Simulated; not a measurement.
We look at the energy of the free Cu(111) sheet (cell A) over Cu (fcc, Fm-3m). Reaction: 2 Cu (fcc) → cell A. The sign is products less reactants. The value is per atom of the right-hand side.

Cell A: a sheet of composition Cu2 laid out as a (111) plane of Cu (fcc, Fm-3m), 2 atoms, hexagonal cell of 2.57 Å (5.7 Å²), symmetry P-3m1 within 0.02 Å, 2.1 Å thick under 16 Å of vacuum, in-plane vectors held at the crystal's; planes from bottom to top: Cu × 2; all atoms within 0.5 Å of the crystal's sites, in a cell too small to show a reconstruction; a model cell; spin state with PBE: run without spin, k-point mesh 21×21×1.
```yaml
crystal:
  lattice:
    - [2.56607, 0.00000, 0.00000]
    - [1.28304, 2.22228, 0.00000]
    - [0.00000, 0.00000, 18.09519]
  atoms:
    - { symbol: Cu, position: [0.66667, 0.66667, 0.44303] }
    - { symbol: Cu, position: [0.00000, 0.00000, 0.55697] }
```

Reference: Cu (fcc, Fm-3m), 1 atom in the cell, the relaxed perfect crystal repeated, atoms not moved again; spin state with PBE: run without spin, k-point mesh 21×21×22 on the run's own vectors.

Computed with an electronic-structure code (plane waves, PAW), its PAW set soft_1, cutoff 420 eV, 500 eV for r2SCAN. The structures are at rest with PBE, within the held lattices; other levels are single points on them. Neutral cells; Fermi-Dirac smearing of at most 0.10 eV in the solids, energies taken to zero width. The lattices are those relaxed with PBE or held as stated, so at other levels the solids can be strained, which adds to the spread. A dispersion term (D3(BJ), or D4 for r2SCAN) was computed beside these levels and is taken off wherever the name lacks it. Nuclei at rest; no vibrational terms. Cell A has symmetry P-3m1 within 0.02 Å and got no random move, so less symmetric positions, which may lie lower, weren't tried.

Task: Estimate the value that PBE returns for this input.

Result: 472 meV/atom, for 2 Cu (fcc) → cell A.

Task: What do the other levels give, and how wide is the spread?

Result: 
```csv
Functional,value (meV/atom),less PBE
r2SCAN,561,89
```

The levels shown span 89 meV/atom, from PBE (472) to r2SCAN (561).

The program is a quantum-chemistry and plane-wave code.
